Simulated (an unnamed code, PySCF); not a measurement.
Reaction (SMILES): CC(=O)O + 4 [H][H] (H2) → 2 C (CH4) + 2 O (H2O)
Each molecule is optimised on its own at B3LYP-D3(BJ)/def2-TZVP (unnamed code), one conformer each, not searched for the lowest.

Property: energy of full hydrogenation (enthalpy at 298 K, with B3LYP-D3(BJ) rigid-rotor harmonic-oscillator terms from PySCF), in kcal/mol. Valence correlation only, unless marked. Spin-orbit coupling is left out. Non-relativistic. Basis-set limits of correlation are two-point, X^-3; Hartree-Fock from the larger set. The bracket is a focal-point correction in the basis named.

```
level                                                                 program  energy of full hydrogenation (kcal/mol)
-------------------------------------------------------------  --------------  ---------------------------------------
B3LYP/def2-TZVPD                                                      unnamed                               (withheld)
PBE0/STO-3G                                                           unnamed                                    -17.6
TPSSh/def2-TZVPD                                                        PySCF                               (withheld)
B2GP-PLYP-D4/def2-TZVPD                                       unnamed + dftd4                               (withheld)
B2PLYP/def2-TZVPD                                                     unnamed                                    -44.8
PBE-QIDH/def2-TZVPD                                                   unnamed                                    -48.8
RPA@PBE/cc-pVQZ                                                       unnamed                                    -44.4
RI-MP2/CBS(aug-cc-pVTZ,aug-cc-pVQZ)+[CCSD(T)-MP2]/aug-cc-pVTZ         unnamed                                    -48.9
```

Task: Some entries are withheld; supply them.

Result: 
- B3LYP/def2-TZVPD, energy of full hydrogenation (kcal/mol): -45.7
- TPSSh/def2-TZVPD, energy of full hydrogenation (kcal/mol): -38.8
- B2GP-PLYP-D4/def2-TZVPD, energy of full hydrogenation (kcal/mol): -45.0
